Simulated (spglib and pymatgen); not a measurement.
```cif
data_B2Co3Ho
_chemical_formula_sum 'Ho1 Co3 B2'
_space_group_name_H-M_alt 'P6/mmm'
_space_group_IT_number 191
_space_group_name_Hall '-P 6 2'
_cell_length_a 4.96666
_cell_length_b 4.96666
_cell_length_c 2.96886
_cell_angle_alpha 90.000
_cell_angle_beta 90.000
_cell_angle_gamma 120.000
loop_
_atom_site_label
_atom_site_type_symbol
_atom_site_symmetry_multiplicity
_atom_site_Wyckoff_symbol
_atom_site_fract_x
_atom_site_fract_y
_atom_site_fract_z
_atom_site_occupancy
Ho1 Ho 1 a 0.00000 0.00000 0.00000 1
Co1 Co 3 g 0.50000 0.50000 0.50000 1
B1 B 2 c 0.33333 0.66667 0.00000 1
```

Problem. Do the factor-group analysis of the Γ-point phonons.

Solution. Point group 6/mmm, 6 atoms in the primitive cell, 18 modes. Γ = B1g + E2g + 3A2u + B1u + B2u + 4E1u + E2u. Acoustic: A2u + E1u. IR active: 2A2u + 3E1u. Raman active: E2g. Silent: B1g + B1u + B2u + E2u. (Labels as in phonopy's character tables, standard setting.)

The structure is the DFT-relaxed one (GGA, GGA+U or r2SCAN) of Materials Project entry mp-5313. By spglib and pymatgen, symprec 0.01 Å.
